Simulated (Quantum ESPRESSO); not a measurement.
K2LiTlCl6, space group Fm-3m (No. 225):

```xyz
10
Lattice="0.0000 5.1805 5.1805 5.1805 0.0000 5.1805 5.1805 5.1805 0.0000" Properties=species:S:1:pos:R:3 pbc="T T T"
K      7.7707     7.7707     7.7707
K      2.5902     2.5902     2.5902
Li     5.1805     5.1805     5.1805
Tl     0.0000     0.0000     0.0000
Cl     2.6126     5.1805     5.1805
Cl     7.7483     5.1805     5.1805
Cl     5.1805     2.6126     5.1805
Cl     5.1805     7.7483     5.1805
Cl     5.1805     5.1805     2.6126
Cl     5.1805     5.1805     7.7483
```
The cell comes from the Materials Project (a computed structure). It is K2LiTlCl6 in Fm-3m; whether this form has been observed was not checked. Stability against distortions was not tested.

```csv
site,Wyckoff letter,site symmetry
K,c,-43m
Li,b,m-3m
Tl,a,m-3m
Cl,e,4mm
```

Cores are frozen. Against all-electron runs on small test molecules, this scheme's |Vzz| missed by −3 to −9 % on Cl.

Q: Where does symmetry force the field gradient to vanish or to be axial, and what does a PBE PAW density (pw.x of a modified build of Quantum ESPRESSO, JTH datasets) with the all-electron reconstruction of Petrilli and co-workers give?

A: 
```json
[
 {"site": "K", "by symmetry": "vanishes (cubic site)", "Vzz (a.u.)": "0", "η_Q": "–"},
 {"site": "Li", "by symmetry": "vanishes (cubic site)", "Vzz (a.u.)": "0", "η_Q": "–"},
 {"site": "Tl", "by symmetry": "vanishes (cubic site)", "Vzz (a.u.)": "0", "η_Q": "–"},
 {"site": "Cl", "by symmetry": "axial, η = 0 (an axis of order 3 or more)", "Vzz (a.u.)": "1.495", "η_Q": "0.00"}
]
```
